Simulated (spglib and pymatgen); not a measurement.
**Cs₂BrCl₆F in Fm-3m**

Space group Fm-3m (No. 225); a = 10.4526 Å, b = 10.4526 Å, c = 10.4526 Å, α = 90.00°, β = 90.00°, γ = 90.00°

| atom | site | symmetry | x | y | z |
|---|---|---|---|---|---|
| Cs | 8c | -43m | 0.2500 | 0.2500 | 0.2500 |
| Br | 4a | m-3m | 0.0000 | 0.0000 | 0.0000 |
| Cl | 24e | 4m.m | 0.0000 | 0.0000 | 0.2371 |
| F | 4b | m-3m | 0.5000 | 0.5000 | 0.5000 |

Decompose the zone-centre vibrations into irreducible representations and say which are IR or Raman active.

Point group m-3m, 10 atoms in the primitive cell, 30 modes. Γ = A1g + Eg + T1g + 2T2g + 5T1u + T2u. Acoustic: T1u. IR active: 4T1u. Raman active: A1g + Eg + 2T2g. Silent: T1g + T2u. (Labels as in phonopy's character tables, standard setting.)

The structure is the DFT-relaxed one (GGA, GGA+U or r2SCAN) of Materials Project entry mp-989543. (spglib and pymatgen; tolerance 0.01 Å.)
